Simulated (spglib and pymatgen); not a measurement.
A powder of CuGePSe is trigonal.

Simulated powder pattern, Cu Kα, λ = 1.54184 Å (kinematic, ideal powder, no thermal factors, no anomalous dispersion; the 18 strongest lines at most, above 1 %, up to 2θ = 90°):

| 2θ (°) | I/Imax (%) |
|---|---|
| 13.91 | 9.1 |
| 26.75 | 9.0 |
| 27.97 | 100 |
| 28.02 | 30 |
| 35.43 | 3.5 |
| 42.55 | 3.1 |
| 46.48 | 46 |
| 46.55 | 45 |
| 55.12 | 14 |
| 55.15 | 26 |
| 55.21 | 15 |
| 67.89 | 14 |
| 74.90 | 11 |
| 74.98 | 5.8 |
| 75.05 | 4.4 |
| 86.22 | 7.4 |
| 86.27 | 14 |
| 86.42 | 6.8 |

**Question.** Assign Miller indices and find the cell.

**Answer.** Centring R, a = b = 3.9076 Å, c = 19.1045 Å, α = β = 90.00°, γ = 120.00°. Lines: 13.91° (0003), 26.75° (1 0 -1 1), 27.97° (0 1 -1 2), 28.02° (0006), 35.43° (0 1 -1 5), 42.55° (1 0 -1 7), 46.48° (1 1 -2 0), 46.55° (0 1 -1 8), 55.12° (2 0 -2 2), 55.15° (1 1 -2 6), 55.21° (1 0 -1 10), 67.89° (2 0 -2 8), 74.90° (1 2 -3 2), 74.98° (0 2 -2 10), 75.05° (0 1 -1 14), 86.22° (3 0 -3 0), 86.27° (1 2 -3 8), 86.42° (1 0 -1 16). The structure behind the pattern has space group R3m, hexagonal axes (No. 160); the lines alone need not fix it.

The structure is the DFT-relaxed one (GGA, GGA+U or r2SCAN) of Materials Project entry mp-1225673. Analysis: spglib and pymatgen, 0.01 Å.
